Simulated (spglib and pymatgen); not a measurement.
```
CELL_PARAMETERS angstrom
      5.02712    -1.36776     0.00000
      5.02712     1.36776     0.00000
     -3.75857     0.00000     6.35989
ATOMIC_POSITIONS crystal
  Li 0.34160 0.34160 0.11130
  Li 0.05550 0.05550 0.57840
  Cu 0.86400 0.86400 0.73680
  Cu 0.15660 0.15660 0.26820
  O  0.73680 0.73680 0.18670
  O  0.56490 0.56490 0.33820
  O  0.43480 0.43480 0.64100
  O  0.28080 0.28080 0.81550
```

Q: Convert this structure to an XYZ file.

A: 
```xyz
8
Lattice="5.0271 -1.3678 0.0000 5.0271 1.3678 0.0000 -3.7586 0.0000 6.3599" Properties=species:S:1:pos:R:3 pbc="T T T"
Li     3.0162     0.0000     0.7079
Li    -1.6159     0.0000     3.6786
Cu     5.9175     0.0000     4.6860
Cu     0.5664     0.0000     1.7057
O      6.7062     0.0000     1.1874
O      4.4085     0.0000     2.1509
O      1.9623     0.0000     4.0767
O     -0.2419     0.0000     5.1865
```

The structure is the DFT-relaxed one (GGA, GGA+U or r2SCAN) of Materials Project entry mp-773044. Analysis: spglib and pymatgen, 0.01 Å.
